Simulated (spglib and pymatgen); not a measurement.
Space group Pbam (No. 55); a = 6.009 Å, b = 11.640 Å, c = 3.453 Å, α = 90.00°, β = 90.00°, γ = 90.00°

```tsv
atom	site	symmetry	x	y	z
Y	4g	..m	0.1243	0.1516	0.0000
V	4g	..m	0.1270	0.4173	0.0000
B	4h	..m	0.2862	0.3145	0.5000
B	4h	..m	0.3640	0.4674	0.5000
B	4h	..m	0.3856	0.0475	0.5000
B	4h	..m	0.4776	0.1922	0.5000
```

All B atoms are moved by 0.15 Å along [010], the rest is kept.

Question: Which space group has the crystal after this change?

Answer: Orthorhombic, point group mm2 (order 4, from 8), Pearson symbol oP24. Sites in one of the equivalent settings:

Space group Pmc2₁ (No. 26); a = 3.4530 Å, b = 6.0090 Å, c = 11.6396 Å, α = 90.00°, β = 90.00°, γ = 90.00°

```json
[
 {"atom": "Y", "site": "2a", "symmetry": "m..", "x": "0.0000", "y": "0.3743", "z": "0.3484"},
 {"atom": "Y", "site": "2a", "symmetry": "m..", "x": "0.0000", "y": "0.1257", "z": "0.6516"},
 {"atom": "V", "site": "2a", "symmetry": "m..", "x": "0.0000", "y": "0.3770", "z": "0.0827"},
 {"atom": "V", "site": "2a", "symmetry": "m..", "x": "0.0000", "y": "0.1230", "z": "0.9173"},
 {"atom": "B", "site": "2b", "symmetry": "m..", "x": "0.5000", "y": "0.5362", "z": "0.1983"},
 {"atom": "B", "site": "2b", "symmetry": "m..", "x": "0.5000", "y": "0.0362", "z": "0.3274"},
 {"atom": "B", "site": "2b", "symmetry": "m..", "x": "0.5000", "y": "0.6140", "z": "0.0454"},
 {"atom": "B", "site": "2b", "symmetry": "m..", "x": "0.5000", "y": "0.1140", "z": "0.4803"},
 {"atom": "B", "site": "2b", "symmetry": "m..", "x": "0.5000", "y": "0.6356", "z": "0.4654"},
 {"atom": "B", "site": "2b", "symmetry": "m..", "x": "0.5000", "y": "0.1356", "z": "0.0604"},
 {"atom": "B", "site": "2b", "symmetry": "m..", "x": "0.5000", "y": "0.7276", "z": "0.3207"},
 {"atom": "B", "site": "2b", "symmetry": "m..", "x": "0.5000", "y": "0.2276", "z": "0.2051"}
]
```

Coordinates from mp-1191641 of the Materials Project (computed, not measured). Worked out with spglib and pymatgen to 0.01 Å.
